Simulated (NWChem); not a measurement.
# C3H4ClF; SMILES FC1(Cl)CC1

```xyz
9

F      1.5085    -0.4895     0.0000
C      0.1712    -0.2487     0.0000
Cl    -0.1555     1.5021     0.0000
C     -0.7018    -1.1754    -0.7675
C     -0.7018    -1.1754     0.7675
H     -1.5667    -0.7694    -1.2819
H     -0.2027    -1.9972    -1.2733
H     -1.5667    -0.7694     1.2819
H     -0.2027    -1.9972     1.2733
```
Atoms are numbered in this order, from 1.

Results from NWChem. Medium grid unless said otherwise, to which SCAN and Minnesota functionals are sensitive. The geometry was optimised at B3LYP/6-31G* (spherical d). Total energies of different functionals are on different scales.

```
level                  energy (Ha)  highest occupied level (eV)  orbital gap (eV)  dipole (D)
---------------------  -----------  ---------------------------  ----------------  ----------
PBE/def2-SVP             -675.9830                        -6.46              6.22        1.96
B3LYP/def2-SVP           -676.4304                   (withheld)        (withheld)  (withheld)
Hartree-Fock/def2-SVP    -674.5102                       -11.35             16.16        2.45
PBE0/def2-SVP            -676.0370                        -7.96              8.79        2.14
TPSSh/def2-SVP           -676.4450                        -7.19              7.51        2.15
r2SCAN/def2-SVP          -676.2764                        -6.84              6.83        2.17
```

Problem. Fill in the missing entries.

Solution. 
- B3LYP/def2-SVP, highest occupied level (eV): -7.64
- B3LYP/def2-SVP, orbital gap (eV): 8.27
- B3LYP/def2-SVP, dipole (D): 2.05
